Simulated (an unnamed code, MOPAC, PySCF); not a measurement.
Torsion Cl1–Te2–Se3–H4 in ClHSeTe (SMILES Cl[Te][SeH]); at each angle all else is relaxed with GFN2-xTB, and the levels are single points there.
Geometry at 270° (charge 0, multiplicity 1):
```
atom    x (Å)    y (Å)    z (Å)
----  -------  -------  -------
Cl     2.0755  -0.7935   0.1193
Te     0.8636   1.1651  -0.3299
Se    -1.3675   0.4568   0.4443
H     -1.8968  -0.1033  -0.7884
```

On the grid 0° to 330°, 0° is the highest and 270° the lowest point at MP2/CBS(def2-TZVPP, def2-QZVPP) + ΔCCSD(T)/def2-TZVPP.

The state reached by PM3 isn't checked.

Programs: unnamed code; MOPAC for PM3 (differences of heats of formation); PySCF for the dispersion terms.  In def2 rows elements past Kr take small-core potentials, without spin–orbit coupling.

One of these levels gives 2.06 kcal/mol for the energy at 0° less that at 270°. Which?
A. PBE-D3(BJ)/def2-TZVPP
B. HF/def2-TZVPP
C. PM3

C, PM3. The others give 8.69 (HF/def2-TZVPP), 10.71 (PBE-D3(BJ)/def2-TZVPP)
